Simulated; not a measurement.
A run for the program: R-PBE/def2-TZVPP on CH4BBrO (SMILES COBBr), a point of a torsion scan.

Input for the program:
```yaml
crystal:
  periodic: [false, false, false]
  atoms:
    - {symbol: C, position_ang: [-1.09564560, -0.05251597, 0.11331231]}
    - {symbol: O, position_ang: [0.04353786, -0.55364337, -0.53699117]}
    - {symbol: B, position_ang: [1.30024140, -0.46617935, -0.14101586]}
    - {symbol: Br, position_ang: [2.59184538, -0.44300778, -1.50347411]}
    - {symbol: H, position_ang: [-0.90140450, 0.13969208, 1.17244993]}
    - {symbol: H, position_ang: [-1.90149703, -0.78140347, 0.01230849]}
    - {symbol: H, position_ang: [-1.38689794, 0.87708688, -0.37938599]}
    - {symbol: H, position_ang: [1.63982564, -0.28410047, 0.97522437]}
basis:
  gaussian:
    orbitals: def2-TZVPP
hamiltonian:
  xc: {name: PBE}
scf: {lower_state_search: off}
```

Give the final energy of this run.

-2714.2940 hartree.
